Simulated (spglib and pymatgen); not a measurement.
## LaSnF7 in P2₁/c

Space group P2₁/c (No. 14); a = 9.310 Å, b = 5.727 Å, c = 12.522 Å, α = γ = 90.00°, β = 118.25°

| atom | site | symmetry | x | y | z |
|---|---|---|---|---|---|
| La | 4e | 1 | 0.1886 | 0.7596 | 0.2645 |
| Sn | 4e | 1 | 0.2737 | 0.2551 | 0.0428 |
| F | 4e | 1 | 0.7159 | 0.4572 | 0.0414 |
| F | 4e | 1 | 0.2879 | 0.4437 | 0.4192 |
| F | 4e | 1 | 0.5136 | 0.2656 | 0.1383 |
| F | 4e | 1 | 0.0334 | 0.2381 | 0.4479 |
| F | 4e | 1 | 0.2585 | 0.4465 | 0.1688 |
| F | 4e | 1 | 0.2694 | 0.9751 | 0.1333 |
| F | 4e | 1 | 0.0379 | 0.1033 | 0.2311 |

Question: How many optical modes are there at Γ, of which symmetry, and which show in IR and Raman spectra?

Answer: Point group 2/m, 36 atoms in the primitive cell, 108 modes. Γ = 27Ag + 27Bg + 27Au + 27Bu. Acoustic: Au + 2Bu. IR active: 26Au + 25Bu. Raman active: 27Ag + 27Bg. Silent: none. (Labels as in phonopy's character tables, standard setting.)

The structure is the DFT-relaxed one (GGA, GGA+U or r2SCAN) of Materials Project entry mp-18566. (spglib and pymatgen; tolerance 0.01 Å.)
